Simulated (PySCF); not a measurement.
Gas-phase reaction: SnF2 + SnH2Cl2 + 2 HF = 2 SnH2F2 + Cl2

Computed with PySCF and rigid-rotor harmonic-oscillator thermochemistry at 1 bar. † marks an energy on the PBE0/def2-TZVP geometry and frequencies. All species are closed-shell singlets. Sn: scalar-relativistic def2 core potential, no spin-orbit coupling. SnH2Cl2, SnH2F2: computed as isolated molecules; such fragments, hydroxides, amides, oligomers or adducts are transient or little studied in the gas.

M06-2X/def2-TZVP† gives ΔH°(298 K) = 261 kJ.

What do r2SCAN/def2-TZVP†, LDA/def2-TZVP†, ωB97X-V/def2-TZVP† give?

r2SCAN/def2-TZVP†: 264 kJ; LDA/def2-TZVP†: 251 kJ; ωB97X-V/def2-TZVP†: 254 kJ. For scale, ΔH°(298 K) is 261 kJ at this level, 268 kJ at ωB97M-V/def2-TZVP†, and runs from 251 to 316 kJ over the 18 levels computed.
